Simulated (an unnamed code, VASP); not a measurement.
# AlNi3: VASP beside the unnamed code

Wanted: the spread between two codes on one cell, functional and k mesh. The cell is a member of a volume series, scaled by 0.985 from a relaxed one, so a pressure remains.

Program: the unnamed code. Level of theory: plane waves, with VASP 6.6.1 beside it; single point at PBEsol, single point at LDA and single point at r2SCAN with rVV10. Results are calculated unless marked as measured.

## 1. Set-up

It takes space group Pm-3m (No. 221, cubic). Conventional cell: a = 3.501 Å, b = 3.501 Å, c = 3.501 Å, α = 90.00°, β = 90.00°, γ = 90.00°. Nearest to Ni lie 8 Ni at 2.48 Å and 4 Al at 2.48 Å. Nearest to Al lie 12 Ni at 2.48 Å. Farther neighbours are not listed.

## 2. VASP: single point, PBEsol

With cell and atoms fixed, the geometry can't cause a difference; cores, projectors, grids and the points listed under the comparison can.

Lines of VASP's logs that name or quote its potential files are left out.

The input asks for a relaxation, which ended at its first step since no free force or stress exceeded the threshold; so it serves as a single point.

File INCAR:

```
SYSTEM = AlNi3
PREC = Accurate
ENCUT = 450
EDIFF = 1E-06
NELM = 100
ISMEAR = 1
SIGMA = 0.15
LREAL = .FALSE.
ALGO = Normal
GGA = PS
NBANDS = 26
ISPIN = 2
MAGMOM = 1 1 1 0
LASPH = .TRUE.
LMAXMIX = 4
LORBIT = 11
LWAVE = .FALSE.
LCHARG = .FALSE.
KPAR = 8
IBRION = 2
NSW = 30
ISIF = 4
EDIFFG = -0.01
```

File POSCAR:

```
AlNi3
1.0
    3.5011504504      0.0000000000      0.0000000000
    0.0000000000      3.5011504504      0.0000000000
    0.0000000000      0.0000000000      3.5011504504
Ni Al
3 1
Direct
    0.5000000000      0.5000000000      0.0000000000
    0.5000000000      0.0000000000      0.5000000000
    0.0000000000      0.5000000000      0.5000000000
    0.0000000000      0.0000000000      0.0000000000
```

File KPOINTS:

```
Automatic mesh
0
Gamma
10 10 10
0 0 0
```

The projector-augmented-wave data sets are Ni and Al (PBE family, release 64).

Command:

```bash
mpirun -np 8 vasp_std
```

Numbers of over 12 decimals in the logs are rounded to 6 here.

What it wrote:

```text
[banner, memory and clock lines left out]
running    8 mpi-ranks, on    1 nodes
 distrk:  each k-point on    1 cores,    8 groups
 distr:  one band on    1 cores,    1 groups

 POSCAR found type information on POSCAR NiAl
 POSCAR found :  2 types and       4 ions
|                                                                             |
|           W    W    AA    RRRRR   N    N  II  N    N   GGGG   !!!           |
|           W    W   A  A   R    R  NN   N  II  NN   N  G    G  !!!           |
|           W    W  A    A  R    R  N N  N  II  N N  N  G       !!!           |
|           W WW W  AAAAAA  RRRRR   N  N N  II  N  N N  G  GGG   !            |
|           WW  WW  A    A  R   R   N   NN  II  N   NN  G    G                |
|           W    W  A    A  R    R  N    N  II  N    N   GGGG   !!!           |
|                                                                             |
|     For optimal performance we recommend to set                             |
|       NCORE = 2 up to number-of-cores-per-socket                            |
|     NCORE specifies how many cores store one orbital (NPAR=cpu/NCORE).      |
|     This setting can greatly improve the performance of VASP for DFT.       |
|     The default, NCORE=1 might be grossly inefficient on modern             |
|     multi-core architectures or massively parallel machines. Do your        |
|     Unfortunately you need to use the default for GW and RPA                |
|     calculations (for HF NCORE is supported but not extensively tested      |
|     yet).                                                                   |
|                                                                             |

|                                                                             |
|               ----> ADVICE to this user running VASP <----                  |
|                                                                             |
|     You enforced a specific xc type in the INCAR file but a different       |
|     [... a line on the potential file left out ...]
|     I HOPE YOU KNOW WHAT YOU ARE DOING!                                     |
|                                                                             |

 LDA part: xc-table for (Slater+PW92), standard interpolation
 POSCAR, INCAR and KPOINTS ok, starting setup
 FFT: planning ... GRIDC
 FFT: planning ... GRID_SOFT
 FFT: planning ... GRID
 WAVECAR not read
 entering main loop
       N       E                     dE             d eps       ncg     rms          rms(c)
DAV:   1     0.178845546985E+03    0.17885E+03   -0.12987E+04  5968   0.149E+03
DAV:   2    -0.189947848748E+02   -0.19784E+03   -0.18405E+03  5832   0.292E+02
DAV:   3    -0.287966578522E+02   -0.98019E+01   -0.93722E+01  6526   0.859E+01
DAV:   4    -0.289606138026E+02   -0.16396E+00   -0.16376E+00  6914   0.103E+01
DAV:   5    -0.289664240508E+02   -0.58102E-02   -0.58098E-02  7056   0.175E+00    0.220E+01
DAV:   6    -0.294874256577E+02   -0.52100E+00   -0.41406E+01  6740   0.115E+02    0.211E+01
DAV:   7    -0.243634936987E+02    0.51239E+01   -0.14052E+01  6860   0.622E+01    0.278E+00
DAV:   8    -0.243105020995E+02    0.52992E-01   -0.26999E-01  6534   0.373E+00    0.146E+00
DAV:   9    -0.242834026259E+02    0.27099E-01   -0.21614E-02  7936   0.198E+00    0.774E-01
DAV:  10    -0.242828364645E+02    0.56616E-03   -0.23243E-03  7036   0.516E-01    0.309E-01
DAV:  11    -0.242834637894E+02   -0.62732E-03   -0.12300E-03  7566   0.570E-01    0.766E-02
DAV:  12    -0.242834494934E+02    0.14296E-04   -0.15951E-04  7054   0.139E-01    0.403E-02
DAV:  13    -0.242834512815E+02   -0.17881E-05   -0.11516E-05  7056   0.495E-02    0.221E-02
DAV:  14    -0.242834513774E+02   -0.95878E-07   -0.12947E-06  3996   0.166E-02
   1 F= -.24283451E+02 E0= -.24283728E+02  d E =-.242835E+02  mag=     0.7137
 curvature:   0.00 expect dE= 0.000E+00 dE for cont linesearch  0.000E+00
 trial: gam= 0.00000 g(F)=  0.000E+00 g(S)=  0.157E-32 ort = 0.000E+00 (trialstep = 0.100E+01)
 search vector abs. value=  0.100E-09
 reached required accuracy - stopping structural energy minimisation
```

Parts of OUTCAR (step 2):

```text
ion  position               nearest neighbor table
   1  0.500  0.500  0.000-   2 2.48   3 2.48   4 2.48   2 2.48   3 2.48   2 2.48   4 2.48   2 2.48
                             3 2.48   4 2.48   3 2.48   4 2.48
   2  0.500  0.000  0.500-   1 2.48   3 2.48   4 2.48   1 2.48   4 2.48   1 2.48   3 2.48   1 2.48
                             3 2.48   4 2.48   4 2.48   3 2.48
   3  0.000  0.500  0.500-   1 2.48   2 2.48   4 2.48   1 2.48   4 2.48   2 2.48   4 2.48   4 2.48
                             1 2.48   2 2.48   1 2.48   2 2.48
   4  0.000  0.000  0.000-   1 2.48   2 2.48   3 2.48   2 2.48   3 2.48   1 2.48   3 2.48   3 2.48
                             1 2.48   2 2.48   2 2.48   1 2.48

  LATTYP: Found a simple cubic cell.
 ALAT       =     3.5011504504

 Subroutine GETGRP returns: Found 48 space group operations
 (whereof 48 operations were pure point group operations)

The static configuration has the point symmetry O_h .

 Found     56 irreducible k-points:

   k-points           NKPTS =     56   k-points in BZ     NKDIM =     56   number of bands    NBANDS=     26

   dimension x,y,z NGX =    24 NGY =   24 NGZ =   24
   dimension x,y,z NGXF=    48 NGYF=   48 NGZF=   48

   ENCUT  =  450.0 eV  33.07 Ry    5.75 a.u.   6.06  6.06  6.06*2*pi/ulx,y,z

   NELECT =      33.0000    total number of electrons

 k-points in reciprocal lattice and weights: Automatic mesh
   0.00000000  0.00000000  0.00000000       0.001
   0.10000000  0.00000000  0.00000000       0.006
   0.20000000  0.00000000  0.00000000       0.006
   0.30000000  0.00000000  0.00000000       0.006
   0.40000000  0.00000000  0.00000000       0.006
   0.50000000  0.00000000  0.00000000       0.003
   0.10000000  0.10000000  0.00000000       0.012
   0.20000000  0.10000000  0.00000000       0.024
   0.30000000  0.10000000  0.00000000       0.024
[...]
0.50000000  0.50000000  0.40000000       0.006
   0.50000000  0.50000000  0.50000000       0.001

 average (electrostatic) potential at core
       1 -80.8744       2 -80.8744       3 -80.8744       4 -69.0909

 E-fermi :  10.0237

 spin component 1
 k-point     1 :       0.0000    0.0000    0.0000
  band No.  band energies     occupation
    ...
     12       9.4583      1.00000
     13       9.7741      1.02015
     14       9.9749      0.75978
     15       9.9749      0.75978
     16       9.9749      0.75977
     17      10.9017     -0.00000
     18      10.9017     -0.00000
     19      10.9017     -0.00000
     20      16.8559      0.00000
     21      16.8559      0.00000
    ...

 k-point     2 :       0.1000    0.0000    0.0000
  band No.  band energies     occupation
    ...
     12       9.4599      1.00000
     13       9.6796      1.00277
     14       9.6796      1.00277
     15       9.7261      1.00842
     16       9.9750      0.75915
     17      10.4115     -0.00078
     18      11.3580     -0.00000
     19      11.3580     -0.00000
     20      16.8402      0.00000
     21      17.2265      0.00000
    ...

 k-point     3 :       0.2000    0.0000    0.0000
  band No.  band energies     occupation
    ...
     13       9.2869      1.00000
     14       9.4526      1.00000
     15       9.5950      1.00020
     16       9.5993      1.00024
     17       9.9753      0.75775
     18      12.2225     -0.00000
     19      12.2225     -0.00000
     20      16.7947      0.00000
     21      17.5133      0.00000
     22      19.7541      0.00000
    ...

 k-point     4 :       0.3000    0.0000    0.0000
  band No.  band energies     occupation
    ...
     13       8.9937      1.00000
     14       9.1758      1.00000
     15       9.3112      1.00000
     16       9.5166      1.00001
     17       9.9757      0.75608
     18      13.2658      0.00000
     19      13.2658      0.00000
     20      16.7276      0.00000
     21      17.7388      0.00000
     22      18.7855      0.00000
    ...

 k-point     5 :       0.4000    0.0000    0.0000
  band No.  band energies     occupation
    ...
     13       8.8097      1.00000
     14       8.9145      1.00000
     15       9.0623      1.00000
     16       9.5164      1.00001
     17       9.9760      0.75456
     18      14.4523      0.00000
     19      14.4523      0.00000
     20      16.6626      0.00000
     21      17.2180      0.00000
     22      17.2180      0.00000
    ...

 k-point     6 :       0.5000    0.0000    0.0000
  band No.  band energies     occupation
    ...
     13       8.7455      1.00000
     14       8.8045      1.00000
     15       8.9325      1.00000
     16       9.5188      1.00001
     17       9.9762      0.75374
     18      15.7489      0.00000
     19      15.7489      0.00000
     20      15.7940      0.00000
     21      15.7940      0.00000
     22      16.6347      0.00000
    ...

  Total        0.8990911      0.8990911      0.8990911      0.0000000      0.0000000     -0.0000000
  in kB       33.5646391     33.5646391     33.5646391      0.0000000      0.0000000     -0.0000000
  external PRESSURE =      33.5646391 kB  Pullay stress =       0.0000000 kB

  energy-cutoff  :      450.00
  volume of cell :       42.92
      direct lattice vectors                 reciprocal lattice vectors
     3.501150450  0.000000000  0.000000000     0.285620402  0.000000000  0.000000000
     0.000000000  3.501150450  0.000000000     0.000000000  0.285620402  0.000000000
     0.000000000  0.000000000  3.501150450     0.000000000  0.000000000  0.285620402

 POSITION                                       TOTAL-FORCE (eV/Angst)
 -----------------------------------------------------------------------------------
      1.75058      1.75058      0.00000         0.000000      0.000000      0.000000
      1.75058      0.00000      1.75058         0.000000      0.000000      0.000000
      0.00000      1.75058      1.75058         0.000000      0.000000      0.000000
      0.00000      0.00000      0.00000         0.000000      0.000000      0.000000
 -----------------------------------------------------------------------------------
    total drift:                                0.000000     -0.000000     -0.000000

  FREE ENERGIE OF THE ION-ELECTRON SYSTEM (eV)
  ---------------------------------------------------
  free  energy   TOTEN  =       -24.2834513774 eV

  energy  without entropy=      -24.2842800626  energy(sigma->0) =      -24.28372761

 reached required accuracy - stopping structural energy minimisation

 total charge
# of ion       s       p       d       tot
------------------------------------------
    1        0.519   0.568   8.404   9.492
    2        0.519   0.568   8.404   9.492
    3        0.519   0.568   8.404   9.492
    4        0.412   0.412   0.000   0.824
--------------------------------------------------
tot          1.970   2.117  25.213  29.300

 magnetization (x)
# of ion       s       p       d       tot
------------------------------------------
    1       -0.003  -0.009   0.263   0.251
    2       -0.003  -0.009   0.263   0.251
    3       -0.003  -0.009   0.263   0.251
    4       -0.001  -0.008   0.000  -0.008
--------------------------------------------------
tot         -0.009  -0.034   0.788   0.745

[... 6 further parts left out ...]
```

(Part 1 of 3 ends here.)

[Lines on the potential files, build, host, timing and source positions are cut from VASP's logs without a mark.]

[Logs are printed without paths, hosts, clocks, repeated set-up lines and the standing remarks that a program may print on its own settings, such as how far it seeks lower states.]

[Hosts, paths, dates, database ids (printed as entryN), source tags and the programs' standing remarks are cut or masked in the printed files.]
